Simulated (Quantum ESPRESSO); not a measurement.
How far to go with the k-point mesh at a smearing width of 0.3 eV: CuAu (P4mm, 2 atoms in the cell)

```yaml
crystal:
  lattice:
    - [2.81400, 0.00000, 0.00000]
    - [0.00000, 2.81400, 0.00000]
    - [0.00000, 0.00000, 3.68835]
  atoms:
    - { symbol: Cu, position: [0.00000, 0.00000, 0.01356] }
    - { symbol: Au, position: [0.50000, 0.50000, 0.50000] }
```

Method: PBEsol, GBRV 1.5 ultrasoft (PBESOL) pseudopotentials (plane waves; Quantum ESPRESSO 7.5).

Base settings: ecutwfc = 50 Ry; ecutrho = 400 Ry; occupations = smearing; smearing = fd; degauss = 0.0073499 Ry; potentials = {Cu: cu_pbesol_v1.2.uspp.F.UPF, Au: au_pbesol_v1.uspp.F.UPF}; K_POINTS = automatic 6 6 5 0 0 0; conv_thr = 1e-11 Ry; mixing_beta = 0.7.

In this ladder: degauss = 0.02205 Ry.

The count of work is k-points × plane waves × bands × iterations; it is no time. 

The starting cell has typed, rounded lattice constants, without a prior relaxation at this level. Its lattice was rescaled by up to half a per cent. One atom was moved a little off its site on purpose. Spin polarisation is off. In the base run, with a pressure of about -5 GPa the cell is away from its equilibrium volume at this level. Without a gap this mesh is coarse (it stands for a supercell whose shortest vector is 17 Å).

| K_POINTS | free energy less the last step's (meV/atom) | pressure (GPa) | count of work / last |
|---|---|---|---|
| automatic 4 4 3 0 0 0 | 76.73 | -3.39 | 0.011 |
| automatic 5 5 4 0 0 0 | -36.34 | -4.91 | 0.013 |
| automatic 6 6 5 0 0 0 | 13.56 | -3.97 | 0.023 |
| automatic 7 7 6 0 0 0 | -6.76 | -4.35 | 0.030 |
| automatic 9 9 7 0 0 0 | -1.72 | -4.30 | 0.045 |
| automatic 11 11 8 0 0 0 | 0.02 | -4.22 | 0.078 |
| automatic 13 13 10 0 0 0 | 0.10 | -4.21 | 0.13 |
| automatic 15 15 12 0 0 0 | 0.02 | -4.21 | 0.19 |
| automatic 19 19 14 0 0 0 | 0.00 | -4.20 | 0.33 |
| automatic 28 28 21 0 0 0 | 0.00 | -4.20 | 1.0 |

Coarsest K_POINTS that holds the pressure within 0.5 GPa of the last step, with all finer ones: automatic 6 6 5 0 0 0, at 0.023 of the last step's count of work; the step before is off by 0.70 GPa.

Coarsest K_POINTS that holds the free energy within 1 meV/atom of the last step, with all finer ones: automatic 11 11 8 0 0 0, at 0.078 of the last step's count of work; the step before is off by 1.7 meV/atom.
